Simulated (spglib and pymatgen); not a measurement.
**EuZrF₆ in Cmme**

Space group Cmme (No. 67); a = 7.5312 Å, b = 10.9664 Å, c = 5.3282 Å, α = β = γ = 90.00°

| atom | site | symmetry | x | y | z |
|---|---|---|---|---|---|
| Eu | 4g | mm2 | 0.0000 | 0.2500 | 0.5466 |
| Zr | 4a | 222 | 0.2500 | 0.0000 | 0.0000 |
| F | 16o | 1 | 0.1886 | 0.1286 | 0.2620 |
| F | 8m | m.. | 0.0000 | 0.5757 | 0.1554 |

Decompose the zone-centre vibrations into irreducible representations and say which are IR or Raman active.

Point group mmm, 16 atoms in the primitive cell, 48 modes. Γ = 6Ag + 5B1g + 6B2g + 7B3g + 4Au + 7B1u + 7B2u + 6B3u. Acoustic: B1u + B2u + B3u. IR active: 6B1u + 6B2u + 5B3u. Raman active: 6Ag + 5B1g + 6B2g + 7B3g. Silent: 4Au. (Labels as in phonopy's character tables, standard setting.)

Structure: Materials Project mp-1212698, relaxed with DFT. By spglib and pymatgen, symprec 0.01 Å.
